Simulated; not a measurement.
The work function (top / bottom face where they differ) in a series of structures.

Cell A: a slab of Co (hcp, P6₃/mmc) cut along (0001), 8 atoms, hexagonal cell of 2.49 Å (5.4 Å²), symmetry P-3m1 within 0.02 Å, 14.0 Å thick under 16 Å of vacuum, in-plane vectors held at the crystal's; planes from bottom to top: Co × 8; all atoms within 0.5 Å of the crystal's sites, in a cell too small to show a reconstruction; spin state with PBE: parallel moments, net moment 13.2 μB a cell, k-point mesh 21×21×1.
```
Co
1.0
    2.49334     0.00000     0.00000
    1.24667     2.15930     0.00000
    0.00000     0.00000    30.09757
Co
8
Cartesian
  2.49334   1.43953   8.02497
  0.00000   0.00000   9.98405
  2.49334   1.43953  12.03025
  0.00000   0.00000  14.03366
  2.49334   1.43953  16.06390
  0.00000   0.00000  18.06732
  2.49334   1.43953  20.11352
  0.00000   0.00000  22.07260
```

Cell B: a slab of Co (hcp, P6₃/mmc) cut along (0001), 9 atoms, hexagonal cell of 2.49 Å (5.4 Å²), symmetry P3m1 within 0.02 Å, 15.0 Å thick under 16 Å of vacuum, in-plane vectors held at the crystal's; planes from bottom to top: Co × 8 | H; added, foreign or displaced atoms, above the top plane: H bound to 3 Co at 1.70 Å; spin state with PBE: parallel moments, net moment 12.7 μB a cell, k-point mesh 21×21×1.
```yaml
crystal:
  lattice:
    - [2.49334, 0.00000, 0.00000]
    - [1.24667, 2.15930, 0.00000]
    - [0.00000, 0.00000, 30.68320]
  atoms:
    - { symbol: Co, position: [0.66667, 0.66667, 0.26039] }
    - { symbol: Co, position: [0.00000, 0.00000, 0.32425] }
    - { symbol: Co, position: [0.66667, 0.66667, 0.39089] }
    - { symbol: Co, position: [0.00000, 0.00000, 0.45628] }
    - { symbol: Co, position: [0.66667, 0.66667, 0.52223] }
    - { symbol: Co, position: [0.00000, 0.00000, 0.58787] }
    - { symbol: Co, position: [0.66667, 0.66667, 0.65370] }
    - { symbol: Co, position: [0.00000, 0.00000, 0.71893] }
    - { symbol: H, position: [0.33333, 0.33333, 0.74839] }
```

Plane-wave PAW calculations with the program, its PAW set soft_1, cutoff 420 eV. The structures are at rest with PBE, within the held lattices. Neutral cells; Fermi-Dirac smearing of at most 0.10 eV in the solids, energies taken to zero width. The structures are the rest points that the relaxations reached, not proven lowest. No search over spin orders was made beyond those shown. No correction for cell size. A dispersion term ran beside these levels; it doesn't touch the electrons. Vacuum level less Fermi level; the slabs are metallic.

**Question.** Predict the work function (top / bottom face where they differ) (eV) of each cell with PBE.

**Answer.** 
```json
[
 {"cell": "A", "PBE": "4.96"},
 {"cell": "B", "PBE": "4.86 / 4.96"}
]
```

With PBE the top face's value of A exceeds that of B by 0.1 eV.
